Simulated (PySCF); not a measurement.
Gas-phase reaction: 2 HBNH + NH3 ⇌ 2 BH2 + 3 NH

Method: PySCF energies plus ideal-gas RRHO corrections (1 bar). † marks an energy on the PBE0/def2-TZVP geometry and frequencies; other levels use their own. CCSD(T) freezes the core. 6-31G* has spherical d functions here. Open shells (unrestricted): BH2 (multiplicity 2), NH (multiplicity 3); the rest are closed-shell singlets. B3LYP is the form with VWN-RPA correlation. HBNH: computed as isolated molecules; such fragments, hydroxides, amides, oligomers or adducts are transient or little studied in the gas. CCSD(T) isn't extrapolated to the basis-set limit.

M06-2X/def2-TZVP† gives ΔH°(298 K) = 1649 kJ.

Question: What do CCSD(T)/def2-TZVPP†, B3LYP/6-31G*, LDA/def2-TZVP† give?

Answer: CCSD(T)/def2-TZVPP†: 1602 kJ; B3LYP/6-31G*: 1568 kJ; LDA/def2-TZVP†: 1973 kJ. For scale, ΔH°(298 K) is 1649 kJ at this level, 1672 kJ at ωB97M-V/def2-TZVP†, and runs from 946 to 2308 kJ over the 20 levels computed.
